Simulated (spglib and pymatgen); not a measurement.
# GdSiPt2: a form to analyse

```
CELL_PARAMETERS angstrom
      7.37743     0.00000     0.00000
      0.00000     6.91217     0.00000
      0.00000     0.00000     5.57238
ATOMIC_POSITIONS crystal
  Gd 0.47309 0.75000 0.36162
  Gd 0.52691 0.25000 0.63838
  Gd 0.97309 0.75000 0.13838
  Gd 0.02691 0.25000 0.86162
  Si 0.12302 0.75000 0.63841
  Si 0.87698 0.25000 0.36159
  Si 0.62302 0.75000 0.86159
  Si 0.37698 0.25000 0.13841
  Pt 0.32100 0.55138 0.90880
  Pt 0.67900 0.44862 0.09120
  Pt 0.67900 0.05138 0.09120
  Pt 0.32100 0.94862 0.90880
  Pt 0.82100 0.94862 0.59120
  Pt 0.17900 0.05138 0.40880
  Pt 0.17900 0.44862 0.40880
  Pt 0.82100 0.55138 0.59120
```

Problem. Compute the reciprocal basis b1, b2, b3 (a_i·b_j = 2π δ_ij).

Solution. rows in 1/Å:
```
0.8517  0.0000  0.0000
0.0000  0.9090  0.0000
0.0000  0.0000  1.1276
```

Zone volume 0.8729 Å⁻³.

Problem. Reduce the Γ-centred 6×7×8 Monkhorst–Pack mesh by symmetry and time reversal: how many points are left?

Solution. 80 of 336.

Coordinates from mp-1189670 of the Materials Project (computed, not measured). Analysis: spglib and pymatgen, 0.01 Å.
